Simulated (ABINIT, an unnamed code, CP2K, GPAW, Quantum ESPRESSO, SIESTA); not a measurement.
# One structure in several programs: Si (P1, 4 atoms in the cell)

Self-consistent single point.

```yaml
crystal:
  lattice:
    - [3.83132, 0.00000, 0.00000]
    - [-1.91566, 3.31802, 0.00000]
    - [0.00000, 0.00000, 6.33262]
  atoms:
    - { symbol: Si, position: [0.32960, 0.66628, 0.06911] }
    - { symbol: Si, position: [0.66692, 0.32876, 0.93630] }
    - { symbol: Si, position: [0.65714, 0.32969, 0.56058] }
    - { symbol: Si, position: [0.34633, 0.67527, 0.43400] }
```

Shared settings, as the unnamed code writes them: kpoints.mp_grid.grid = 7 7 4; scf.occupations.method = fermi_dirac; scf.occupations.width = 0.01 eV. Potentials and cutoffs stand in the table.

```
code                                                                                                                                      model  pressure (GPa)  largest force (eV/Å)  gap on the mesh (eV)       cutoff
----------------  -----------------------------------------------------------------------------------------------------------------------------  --------------  --------------------  --------------------  -----------
GPAW                                                                                      PBEsol, GPAW PAW datasets PBEsol (made by gpaw-setup)           -0.02                 0.989                 0.099       600 eV
unnamed                                                                                                 PBEsol, default PAW files made with PBE           -0.30                 0.981                 0.100      default
SIESTA            GGA PBEsol, numerical atomic orbitals DZP, PseudoDojo PBEsol standard norm-conserving potentials (rewritten from UPF to PSML)            0.82                 1.034                 0.112  grid 350 Ry
ABINIT                                                                                       PBEsol, PAW (JTH v2.0 PBE PAW, files made for PBE)           -0.28                 0.980                 0.108       544 eV
Quantum ESPRESSO                                                                           PBEsol, GBRV 1.5 ultrasoft (PBESOL) pseudopotentials           -0.35                 0.983                 0.103        40 Ry
CP2K                                                                 PBEsol, GPW, DZVP-MOLOPT-SR-GTH basis, GTH-PBE potentials (GTH_POTENTIALS)            0.71                 1.007                 0.130  grid 400 Ry
```

Size of the force on each atom (eV/Å): Sizes of forces hide their directions.

```
code                Si1    Si2    Si3    Si4
----------------  -----  -----  -----  -----
GPAW              0.860  0.364  0.884  0.989
unnamed           0.855  0.362  0.876  0.981
SIESTA            0.892  0.377  0.926  1.034
ABINIT            0.855  0.362  0.875  0.980
Quantum ESPRESSO  0.856  0.363  0.878  0.983
CP2K              0.870  0.368  0.907  1.007
```

Gaps are read on the mesh.

The spread over the programs that give each value: pressure within 1.17 GPa; largest force within 0.054 eV/Å; gap on the mesh within 0.031 eV.

SIESTA and CP2K use small atom-centred bases, whose incompleteness enters pressures, forces and empty levels differently from a plane-wave cutoff. The unnamed code's pressure is given at a fixed set of plane waves, as the other plane-wave codes print theirs. In the pressure, SIESTA (by 1.10) lies more than 1 GPa from the median of the plane-wave programs.

The starting cell comes from a database of computed structures (which also holds hypothetical and non-ambient phases and stackings), without a prior relaxation at this level. Its atoms were displaced at random from the sites of space group no. 194.

Keys are those of the unnamed code.
